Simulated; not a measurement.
Planning a run of the program on VBiO4 (I4_1/a). The input:

```yaml
crystal:
  lattice:
    - [-2.56105292, 2.56105292, 5.7960647]
    - [2.56105292, -2.56105292, 5.7960647]
    - [2.56105292, 2.56105292, -5.7960647]
  atoms:
    - { symbol: V, position: [0.5, 0.5, 0.0] }
    - { symbol: V, position: [0.25, 0.75, 0.5] }
    - { symbol: Bi, position: [0.0, 0.0, 0.0] }
    - { symbol: Bi, position: [0.75, 0.25, 0.5] }
    - { symbol: O, position: [0.17085109, 0.56190276, 0.89100626] }
    - { symbol: O, position: [0.31190276, 0.9208965, 0.89105167] }
    - { symbol: O, position: [0.02984483, 0.42085109, 0.10894833] }
    - { symbol: O, position: [0.6708965, 0.27984483, 0.10899374] }
    - { symbol: O, position: [0.0791035, 0.97015517, 0.39100626] }
    - { symbol: O, position: [0.72015517, 0.82914891, 0.39105167] }
    - { symbol: O, position: [0.57914891, 0.68809724, 0.60899374] }
    - { symbol: O, position: [0.43809724, 0.3291035, 0.60894833] }
kpoints:
  mp_grid: { grid: [4, 4, 4] }
hamiltonian:
  xc: pbe
  pseudopotentials: { kind: paw, paw: { folder: soft_1 } }
scf:
  occupations: { method: fixed }
gw:
  n_empty_bands: 247
  ecut_chi: 150
  qp_bands: [v1, c1]
  qp_kpoints: []
  bse:
    transition_bands: [v17, c8]
    qp_source: scissors
    spin: singlet
    broadening: 0.15
    e_max: 8
    de: 0.05
    n_excitons: 12
    scissors: 0.0
```

```sh
dft run input.yaml --threads 3 --pin off --max-ram 92160MiB --backend cuda --events-out ev --progress --plain --runs-dir out --devices 1 --max-vram 13GiB
```

How long will it take on 1 × NVIDIA H100 80GB HBM3 (shared by 6 runs) with 3 threads of AMD EPYC 7R13 (Zen 3), shared host, and how much memory?

It took 42 s; on shared hardware allow 21 s to 83 s. Peak host memory was 2.8 GiB. The sizes that set the cost: 2995 plane waves a state, 14 irreducible k points, 299 bands summed, 615 plane waves in the screening, 8795 rows in the electron-hole matrix and 10 SCF cycles.

The kernel grows as the square of the matrix size, and full diagonalisation as its cube.

[Paths, hosts, dates, memory and timing lines, banners, echoed tables and standing remarks are left out of the program output.]

[Logs are printed without paths, hosts, clocks, repeated set-up lines and the standing remarks that a program may print on its own settings, such as how far it seeks lower states.]

[Runs of the session that timed out or met a known fault of the program may be left out.]

[Cells called generated may have been cut or substituted from an entry of the Crystallography Open Database or the Materials Project.]

[Hosts, paths, dates, database ids (printed as entryN), source tags and the programs' standing remarks are cut or masked in the printed files.]
